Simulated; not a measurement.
# How many bands does the GW gap of TeWO (2H monolayer (Janus)) need?, part 2 of 2

Wanted: a G0W0 gap for TeWO (2H monolayer (Janus)) that is converged in bands and cutoff, or an estimate of the limit.

G0W0 on PBE, plane waves, PAW; PAW set soft_1. Known limits of the many-body steps: not at the basis limit; coarse mesh for a sheet; no spin-orbit coupling.

So far. Step 5 (918 empty bands, screening to 135 eV): Against the run with 6×6×1 mesh, 499 empty bands, screening to 90 eV, PAW set soft_1 files, the gap moves by +0.04 eV.

**6. Changing the k mesh: 3×3×1 mesh, 232 empty bands, screening to 54 eV, PAW set soft_1 files**

Only the mesh changes. It samples the long-range screening, which converges on its own terms. Bands and cutoff differ from the step before, so it is read against an earlier run that matches them.

File input.yaml:

```yaml
crystal:
  lattice:
    - [3.1874273731, 0.0, 0.0]
    - [-1.5937136866, 2.7603930778, 0.0]
    - [0.0, 0.0, 29.3]
  atoms:
    - { symbol: W, position: [0.3333333333, 0.6666666667, 0.5153992336] }
    - { symbol: O, position: [0.6666666667, 0.3333333333, 0.5520064464] }
    - { symbol: Te, position: [0.6666666667, 0.3333333333, 0.4479935536] }
  periodic: [true, true, false]
kpoints:
  mp_grid: { grid: [3, 3, 1] }
hamiltonian:
  xc: pbe
  pseudopotentials: { kind: paw, paw: { folder: soft_1 } }
scf:
  occupations: { method: fixed }
gw:
  n_empty_bands: 232
  ecut_chi: 54.0
  qp_bands: [v2, c2]
  qp_kpoints: band_edges
  screening: { model: contour_deformation }
```

Run with:

```bash
dft run input.yaml --threads 8 --pin off --max-ram 17510MiB --backend cpu --events-out ev --progress --plain --runs-dir out
```

Numbers of over 12 decimals in the logs are rounded to 6 here.

Log:

```text
[...]
Crystal: 3 atoms, lattice volume = 257.798 Å³
Basis set: ecut = 420 eV, 5113 PW (Γ)
Bands: 22, of which v1, the nominal top of the filled ones, is band 18 counted from 1 (17 counted from 0)
Symmetry: 6 space group operations
[...]
k-points: 3 of 9 (time reversal used)
[...]
1    19     -3.8689   -13.7668    -3.6447   -17.9807  0.7194    -3.2837    -3.2996  root
     1    20     -2.5737   -15.5429    -4.0048   -20.2473  0.7111    -1.8487    -1.8741  root
     2    17     -7.5204   -20.9077     3.0815   -17.7878  0.7086    -7.5587    -7.5587  root
     2    18     -5.8357   -18.5542     1.2467   -17.3037  0.7191    -5.8394    -5.8394  root
     2    19     -3.8325   -14.7914    -4.0911   -19.4862  0.6989    -3.1949    -3.2287  root
     2    20     -3.0329   -14.7972    -3.5955   -19.0462  0.7563    -2.3273    -2.3794  root
[key lines of the parts left out:]
SCF converged after 13 iterations
Free energy (F): -17932.787222 eV
Fermi energy:    -4.600544 eV
```

The job ended after 13 s (8 threads of Arm Neoverse V1, shared host; peak memory 1.4 GiB; 78 s of CPU time).

This step gave:

| Quantity | Value |
| --- | --- |
| bands summed | 250 |
| plane waves in the screening matrix | 197 |
| G0W0 gap on the mesh | 1.202 eV |
| k of the valence top | 0, 0, 0 |
| k of the conduction bottom | 0, 0.3333, 0 |
| starting gap on the mesh | 0.7316 eV |
| least direct G0W0 gap on the computed points | 2.548 eV |

Against the run with 6×6×1 mesh, 232 empty bands, screening to 54 eV, PAW set soft_1 files, the gap moves by −0.04 eV. A band edge is found at another k point on this mesh.

**7. Changing the k mesh: 9×9×1 mesh, 232 empty bands, screening to 54 eV, PAW set soft_1 files**

input.yaml: that of step 6 with these lines changed.

```diff
@@ -11,3 +11,3 @@
 kpoints:
-  mp_grid: { grid: [3, 3, 1] }
+  mp_grid: { grid: [9, 9, 1] }
 hamiltonian:
```

Log:

```text
[...]
Crystal: 3 atoms, lattice volume = 257.798 Å³
Basis set: ecut = 420 eV, 5113 PW (Γ)
Bands: 22, of which v1, the nominal top of the filled ones, is band 18 counted from 1 (17 counted from 0)
Symmetry: 6 space group operations
[...]
k-points: 12 of 81 (time reversal used)
[...]
1    20     -2.3410   -16.5423    -3.7709   -21.1301  0.6992    -1.5013    -1.5241  root
[...]
11    17     -7.4673   -20.9189     2.9918   -17.7964  0.7016    -7.5986    -7.5981  root
    11    18     -5.8657   -18.3952     0.9998   -17.3663  0.7156    -5.8948    -5.8948  root
    11    19     -3.8359   -15.1681    -3.7235   -19.5402  0.7070    -3.1616    -3.1873  root
    11    20     -3.0157   -14.7968    -3.5075   -19.0254  0.7144    -2.2771    -2.2947  root
[key lines of the parts left out:]
SCF converged after 12 iterations
Free energy (F): -17932.750521 eV
Fermi energy:    -4.596815 eV
```

Elapsed: 2.2 min, on 8 threads; peak memory 3 GiB; 16 min of CPU time.

Numbers from this step:

| Item | Value |
| --- | --- |
| bands summed | 250 |
| plane waves in the screening matrix | 197 |
| G0W0 gap on the mesh | 1.248 eV |
| k of the valence top | 0, 0, 0 |
| k of the conduction bottom | 0, 0.4444, 0 |
| starting gap on the mesh | 0.7049 eV |
| least direct G0W0 gap on the computed points | 2.202 eV |

Against the run with 3×3×1 mesh, 232 empty bands, screening to 54 eV, PAW set soft_1 files, the gap moves by +0.05 eV, while the start moved by −0.03 eV. A band edge is found at another k point on this mesh.

**8. Convergence and cost**

Times are wall times on 8 threads of Arm Neoverse V1, shared host, good to a factor of about two.

| mesh | files | frequency | bands summed | cutoff (eV) | start (eV) | G0W0 (eV) | time | host memory (GiB) |
| --- | --- | --- | --- | --- | --- | --- | --- | --- |
| 6×6×1 | PAW set soft_1 | contour deformation | 100 | 27 | 0.716 | 1.401 | 11 s | 1.1 |
| 6×6×1 | PAW set soft_1 | contour deformation | 250 | 54 | 0.716 | 1.243 | 42 s | 2.8 |
| 6×6×1 | PAW set soft_1 | contour deformation | 517 | 90 | 0.716 | 1.240 | 3.5 min | 7.1 |
| 6×6×1 | PAW set soft_1 | contour deformation | 936 | 135 | 0.716 | 1.275 | 16 min | 14 |
| 3×3×1 | PAW set soft_1 | contour deformation | 250 | 54 | 0.732 | 1.202 | 13 s | 1.4 |
| 9×9×1 | PAW set soft_1 | contour deformation | 250 | 54 | 0.705 | 1.248 | 2.2 min | 3.0 |

How the two edges are built up, in eV (the quasiparticle level is the starting level plus Σx plus Σc less Vxc):

| run | edge | start | Σx | Σc | Vxc | Z | QP |
| --- | --- | --- | --- | --- | --- | --- | --- |
| 100 bands | valence top | -4.60 | -20.00 | 1.53 | -18.70 | 0.72 | -4.36 |
| 100 bands | conduction bottom | -3.88 | -12.94 | -3.34 | -17.20 | 0.73 | -2.96 |
| 250 bands | valence top | -4.60 | -20.00 | 1.37 | -18.70 | 0.71 | -4.52 |
| 250 bands | conduction bottom | -3.88 | -12.94 | -3.66 | -17.20 | 0.73 | -3.28 |
| 517 bands | valence top | -4.60 | -20.00 | 1.18 | -18.70 | 0.71 | -4.71 |
| 517 bands | conduction bottom | -3.88 | -12.94 | -3.85 | -17.20 | 0.72 | -3.47 |
| 936 bands | valence top | -4.60 | -20.00 | 1.03 | -18.70 | 0.70 | -4.86 |
| 936 bands | conduction bottom | -3.88 | -12.94 | -3.97 | -17.20 | 0.72 | -3.58 |

**9. Outcome**

* 100 bands, 27 eV: 1.401 eV
* 250 bands, 54 eV: 1.243 eV
* 517 bands, 90 eV: 1.240 eV
* 936 bands, 135 eV: 1.275 eV
* mesh and start: 6×6×1, PBE

**Reading.** From 100 to 936 bands the gap moves by −0.13 eV while the time grows 83-fold. Σc changes by −0.50 eV at the valence top and −0.62 eV at the conduction bottom, so the levels themselves move more than the gap between them. The gap turns back along the series, so no limit is drawn from it. On the 3×3×1 mesh in place of 6×6×1 the gap differs by −0.04 eV, of which +0.02 eV is already in the start. On the 9×9×1 mesh in place of 6×6×1 the gap differs by +0.005 eV, of which −0.01 eV is already in the start. The mesh in the plane is coarse for a sheet; gap and any exciton binding can still move on denser ones. The many-body steps are scalar-relativistic: spin-orbit coupling is not in them.

[Paths, hosts, dates, memory and timing lines, banners, echoed tables and standing remarks are left out of the program output.]

[Logs are printed without paths, hosts, clocks, repeated set-up lines and the standing remarks that a program may print on its own settings, such as how far it seeks lower states.]

[Runs of the session that timed out or met a known fault of the program may be left out.]

[Cells called generated may have been cut or substituted from an entry of the Crystallography Open Database or the Materials Project.]

[Hosts, paths, dates, database ids (printed as entryN), source tags and the programs' standing remarks are cut or masked in the printed files.]
